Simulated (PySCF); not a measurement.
Gas-phase reaction: CH₃SH + 2 C₃H₄ (propyne) = CS + 2 C₃H₆ (propylene)

Method: PySCF energies plus ideal-gas RRHO corrections (1 bar). † marks an energy on the PBE0/def2-TZVP geometry and frequencies; other levels use their own. 6-31G* has spherical d functions here. All species are closed-shell singlets. B3LYP is the form with VWN-RPA correlation. The harmonic model lacks anharmonicity and excited electronic states, which grow with temperature; levels with a mode under 35 cm⁻¹ are left out. Internal rotation in CH₃SH, C₃H₆ (propylene) is treated as a harmonic vibration of one conformer, which makes the entropy rough.

ΔH° and ΔS° at 298 K: B3LYP/6-31G* -40 kJ, -9 J/K; M06-2X/def2-TZVP† -8 kJ, -7 J/K; PBE/def2-SVP -33 kJ, -8 J/K; PBE/def2-TZVP† -21 kJ, -7 J/K; PBE0/def2-SVP† -28 kJ, -7 J/K.

Problem. With the heat capacities included, give log10 K (1 bar) at 500, 1200, 1600, 1800, 2500 K from B3LYP/6-31G*, M06-2X/def2-TZVP†, PBE/def2-SVP, PBE/def2-TZVP†, PBE0/def2-SVP†.

Solution. 
```json
[
 {"T (K)": "500", "B3LYP/6-31G*": "3.6", "M06-2X/def2-TZVP†": "0.4", "PBE/def2-SVP": "3.0", "PBE/def2-TZVP†": "1.7", "PBE0/def2-SVP†": "2.4"},
 {"T (K)": "1200", "B3LYP/6-31G*": "0.9", "M06-2X/def2-TZVP†": "-0.3", "PBE/def2-SVP": "0.8", "PBE/def2-TZVP†": "0.2", "PBE0/def2-SVP†": "0.5"},
 {"T (K)": "1600", "B3LYP/6-31G*": "0.4", "M06-2X/def2-TZVP†": "-0.5", "PBE/def2-SVP": "0.4", "PBE/def2-TZVP†": "0.0", "PBE0/def2-SVP†": "0.2"},
 {"T (K)": "1800", "B3LYP/6-31G*": "0.3", "M06-2X/def2-TZVP†": "-0.5", "PBE/def2-SVP": "0.2", "PBE/def2-TZVP†": "-0.1", "PBE0/def2-SVP†": "0.1"},
 {"T (K)": "2500", "B3LYP/6-31G*": "-0.1", "M06-2X/def2-TZVP†": "-0.6", "PBE/def2-SVP": "0.0", "PBE/def2-TZVP†": "-0.3", "PBE0/def2-SVP†": "-0.2"}
]
```
